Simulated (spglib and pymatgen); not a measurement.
**EuGaSn in P6₃/mmc**

Space group P6₃/mmc (No. 194); a = b = 4.5261 Å, c = 18.1271 Å, α = β = 90.00°, γ = 120.00°

| atom | site | symmetry | x | y | z |
|---|---|---|---|---|---|
| Eu | 2a | -3m. | 0.0000 | 0.0000 | 0.0000 |
| Eu | 2b | -6m2 | 0.0000 | 0.0000 | 0.2500 |
| Ga | 4f | 3m. | 0.6667 | 0.3333 | 0.1627 |
| Sn | 4f | 3m. | 0.3333 | 0.6667 | 0.1156 |

Problem. Generate every atomic position in the conventional cell.

Solution. 12 atoms, in fractional coordinates:

| atom | x | y | z |
|---|---|---|---|
| Eu | 0.0000 | 0.0000 | 0.0000 |
| Eu | 0.0000 | 0.0000 | 0.5000 |
| Eu | 0.0000 | 0.0000 | 0.2500 |
| Eu | 0.0000 | 0.0000 | 0.7500 |
| Ga | 0.3333 | 0.6667 | 0.6627 |
| Ga | 0.3333 | 0.6667 | 0.8373 |
| Ga | 0.6667 | 0.3333 | 0.1627 |
| Ga | 0.6667 | 0.3333 | 0.3373 |
| Sn | 0.3333 | 0.6667 | 0.1156 |
| Sn | 0.3333 | 0.6667 | 0.3844 |
| Sn | 0.6667 | 0.3333 | 0.6156 |
| Sn | 0.6667 | 0.3333 | 0.8844 |

Structure: Materials Project mp-1102160, relaxed with DFT. By spglib and pymatgen, symprec 0.01 Å.
